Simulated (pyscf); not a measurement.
**Routes from H₃Si–CH₂–SiH₃ + H•**

Candidate steps break at most two bonds and form at most two. Each was searched with GFN2-xTB (tblite) first. Single points on ωB97X-D3(BJ)/def2-SVP structures (PySCF, gas phase). Energies: ωB97M-D3(BJ)/def2-TZVP, kcal/mol, from the separated reactants, doublet surface; ΔG‡ with ideal gas, 1 atm, RRHO with modes under 100 cm⁻¹ raised to 100, one conformer, R ln 2 for chiral ones without a mode under 150 cm⁻¹.

```
products                        type   ΔE‡     ΔE  ΔG‡ 298 K  ΔG‡ 900 K  ν‡ (cm⁻¹)
----------------  ------------------  ----  -----  ---------  ---------  ---------
SiH₄ + •H₂C–SiH₃  substitution at Si  12.0   -4.8       18.7       32.0       611i
SiH₃• + H₃C–SiH₃   substitution at C  25.0  -16.2       32.2       46.5      1314i
```

Abstraction by the radical was not located in this set and often lies lower. Plain bond fissions and candidates not yet searched are not listed, and one of them may be faster. Each barrier is that of the saddle found; lower ones may exist.
